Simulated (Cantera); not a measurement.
**Reactions in the system F-K-S**

Source: NASA polynomial tables (part measured, part estimated), evaluated in Cantera. Values are per mole of reaction as written; species without (g) are pure solids or liquids, kept so even where they would boil at 1 bar.

6 K(g) + SF4(g) = K2S + 4 KF

| T (K) | ΔH° (kJ) | ΔS° (J/K) | ΔG° (kJ) | log10 K |
|---|---|---|---|---|
| 300 | -2421.7 | -879.8 | -2157.8 | 375.69 |
| 548 | -2404.3 | -837.8 | -1945.2 | 185.41 |
| 598 | -2400.4 | -831.1 | -1903.5 | 166.26 |
| 648 | -2396.5 | -824.7 | -1862.1 | 150.10 |
| 698 | -2392.4 | -818.6 | -1821.0 | 136.27 |
| 748 | -2388.2 | -812.8 | -1780.2 | 124.31 |
| 798 | -2383.9 | -807.2 | -1739.7 | 113.87 |
| 848 | -2379.2 | -801.5 | -1699.5 | 104.68 |
| 898 | -2373.9 | -795.5 | -1659.6 | 96.53 |
| 948 | -2367.8 | -788.8 | -1620.0 | 89.26 |
| 998 | -2360.2 | -781.0 | -1580.7 | 82.73 |
| 1048 | -2350.5 | -771.6 | -1541.9 | 76.85 |

S + 2 KF = 2 F(g) + K2S

| T (K) | ΔH° (kJ) | ΔS° (J/K) | ΔG° (kJ) | log10 K | condensed phases |
|---|---|---|---|---|---|
| 300 | 919.5 | 267.6 | 839.2 | -146.11 | S(s), KF(s), K2S(s) |
| 548 | 913.9 | 254.4 | 774.4 | -73.82 | S(l), KF(s), K2S(s) |
| 598 | 912.9 | 252.8 | 761.8 | -66.54 | S(l), KF(s), K2S(s) |
| 648 | 912.1 | 251.5 | 749.1 | -60.39 | S(l), KF(s), K2S(s) |
| 698 | 911.4 | 250.4 | 736.6 | -55.12 | S(l), KF(s), K2S(s) |
| 748 | 910.6 | 249.3 | 724.1 | -50.57 | S(l), KF(s), K2S(s) |
| 798 | 909.8 | 248.2 | 711.7 | -46.58 | S(l), KF(s), K2S(s) |
| 848 | 909.0 | 247.3 | 699.3 | -43.07 | S(l), KF(s), K2S(s) |
| 898 | 908.5 | 246.7 | 686.9 | -39.96 | S(l), KF(s), K2S(s) |
| 948 | 908.6 | 246.8 | 674.6 | -37.17 | S(l), KF(s), K2S(s) |
| 998 | 909.9 | 248.2 | 662.2 | -34.66 | S(l), KF(s), K2S(s) |
| 1048 | 913.0 | 251.2 | 649.8 | -32.38 | S(l), KF(s), K2S(s) |
